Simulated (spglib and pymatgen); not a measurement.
PdAu$_{3}$ is modelled in the cubic space group Pm-3m (No. 221), the Cu3Au type structure, Pearson symbol cP4. Lattice parameters: a = b = c = 4.0711 Å, α = β = γ = 90.00°. Pd on 1a is coordinated by 12 Au at 2.879 Å (cuboctahedral). Au on 3c has 8 Au at 2.879 Å and 4 Pd at 2.879 Å (cuboctahedral). (Neighbours: up to the widest gap in distance over summed covalent radii, below 1.35, at either atom.)

Task: Compute the powder pattern for Cu Kα radiation (λ = 1.54184 Å).

Result: Simulated powder pattern, Cu Kα, λ = 1.54184 Å (kinematic, ideal powder, no thermal factors, no anomalous dispersion; the 30 strongest lines at most, above 1 %, up to 2θ = 90°):

| 2θ (°) | d (Å) | I/Imax (%) | hkl |
|---|---|---|---|
| 21.83 | 4.071 | 4.5 | (100) |
| 31.07 | 2.879 | 4.0 | (110) |
| 38.29 | 2.350 | 100 | (111) |
| 44.51 | 2.036 | 49 | (200) |
| 50.10 | 1.821 | 2.4 | (210) |
| 55.27 | 1.662 | 1.8 | (211) |
| 64.77 | 1.439 | 32 | (220) |
| 69.23 | 1.357 | 1.3 | (221)+(300) |
| 77.81 | 1.227 | 39 | (311) |
| 81.99 | 1.175 | 11 | (222) |

Coordinates from mp-973834 of the Materials Project (computed, not measured). Worked out with spglib and pymatgen to 0.01 Å.
